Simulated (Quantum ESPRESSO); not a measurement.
# An isovalent swap in CaS: field gradients

Host, cell and atoms relaxed with PBE and no dispersion term (field gradients by the PAW reconstruction of the field gradient on a scalar-relativistic PBE ground state (a modified build of Quantum ESPRESSO, JTH datasets), 20 Ha, k-mesh 4×4×4 through Γ):

| site | site symmetry | Vzz (10²¹ V/m²) | η_Q | ∣C_Q∣ (MHz) |
|---|---|---|---|---|
| Ca (atoms 1, 3, 5, 7) | m-3m | 0 | – | 0 (⁴³Ca) |
| S (atoms 2, 4, 6, 8) | m-3m | 0 | – | 0 (³³S) |

Its cell: a = 5.706 Å, b = 5.706 Å, c = 5.706 Å, α = 90.00°, β = 90.00°, γ = 90.00°.

Changed cell (atom 1 is the new one; 20 Ha, k-mesh 4×4×4 through Γ):

```yaml
crystal:
  lattice:
    - [5.80359, 0.00000, 0.00000]
    - [0.00000, 5.80359, 0.00000]
    - [0.00000, 0.00000, 5.80359]
  atoms:
    - { symbol: Sr, position: [0.00000, 0.00000, 0.00000] }
    - { symbol: S, position: [0.50000, 0.00000, 0.00000] }
    - { symbol: Ca, position: [0.00000, 0.50000, 0.50000] }
    - { symbol: S, position: [0.50000, 0.50000, 0.50000] }
    - { symbol: Ca, position: [0.50000, 0.00000, 0.50000] }
    - { symbol: S, position: [0.00000, 0.00000, 0.50000] }
    - { symbol: Ca, position: [0.50000, 0.50000, 0.00000] }
    - { symbol: S, position: [0.00000, 0.50000, 0.00000] }
```
The cell was made here from a computed Materials Project entry: one of 4 Ca replaced by Sr, cell and atoms relaxed (PBE without dispersion, pw.x of Quantum ESPRESSO, symmetry kept). The parent is CaS in Fm-3m; whether this form has been observed was not checked. The swapped cell is a model, not a known phase. Stability against distortions was not tested.

Quadrupole moments taken as inputs (sizes, barn, from the tables of PySCF and pymatgen): ⁴³Ca 0.0408, ³³S 0.0678, ⁸⁷Sr 0.305.

Convention: |Vzz| is the largest principal value, η_Q = (Vxx − Vyy)/Vzz, |C_Q| = |eQVzz/h|. Cores are frozen. Against all-electron runs on small test molecules, this scheme's |Vzz| missed by −3 % on S. Static lattice: thermal averaging is not included.

Problem. What do the sites of the changed cell show?

Solution. 
```
site                distance to atom 1 (Å)  Vzz (10²¹ V/m²)   η_Q  ∣C_Q∣ (MHz)
------------------  ----------------------  ---------------  ----  -----------
Sr (atom 1)                              –                0     –            0
S1 (atoms 2, 6, 8)                    2.90            -2.64  0.00         4.32
Ca (atoms 3, 5, 7)                    4.10        under 0.2     –   under 0.19
S2 (atom 4)                           5.03                0     –            0
```
The swap repeats in every cell, so this is an ordered compound and not a dilute impurity.
